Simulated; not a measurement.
## By hand: energy of one form of HfC over another

We look at the energy of one form of HfC over another. The value is E(A) − E(B), in meV per atom.

A: HfC (P-6m2), 2 atoms in the cell; this is a structure built by hand that this text hasn't matched to a measured one.
```yaml
crystal:
  lattice:
    - [0.00000, 0.00000, 2.91307]
    - [3.23630, 0.00000, 0.00000]
    - [-1.61815, 2.80272, 0.00000]
  atoms:
    - { symbol: Hf, position: [0.00000, 0.00000, 0.00000] }
    - { symbol: C, position: [0.50000, 0.33333, 0.66667] }
```

B: HfC (rock salt, Fm-3m), 2 atoms in the cell. Conventional cell: a = 4.6516 Å, b = 4.6516 Å, c = 4.6516 Å, α = 90.00°, β = 90.00°, γ = 90.00°.

Method: PAW, neutral cells at 0 K with nuclei at rest, on structures from PBE. The program runs with its default PAW set. Other levels take these structures. The lattices are those relaxed with PBE, so at other levels the solids can be strained, which adds to the spread. A dispersion term (D3(BJ), or D4 for r2SCAN) was computed beside these levels and is taken off wherever the name lacks it. The runs are scalar-relativistic, without spin-orbit coupling. No phonons were computed, so the higher form may be unstable once its symmetry is let go.

Total energies of the cells in eV, at zero smearing width. They compare only within one column; the weights balance every element.

| cell | atoms | weight | PBE | RPBE |
|---|---|---|---|---|
| A: HfC (P-6m2) | 2 | +1 | -15972.61306 | -15986.27872 |
| B: HfC (rock salt) | 2 | −1 | -15974.14205 | -15987.78972 |

PBE: (-15972.61306) − (-15974.14205) = 1.529 eV; dividing by 2 atoms gives 764 meV/atom.

RPBE: (-15986.27872) − (-15987.78972) = 1.511 eV; dividing by 2 atoms gives 756 meV/atom.

What follows from the PBE value: Against the thermal energy at 300 K, k_BT = 25.9 meV, the difference of 764.5 meV per atom is 30 k_BT. To turn the order at 1000 K, where k_BT = 86.2 meV, the higher one would need 8.9 k_B per atom more entropy.
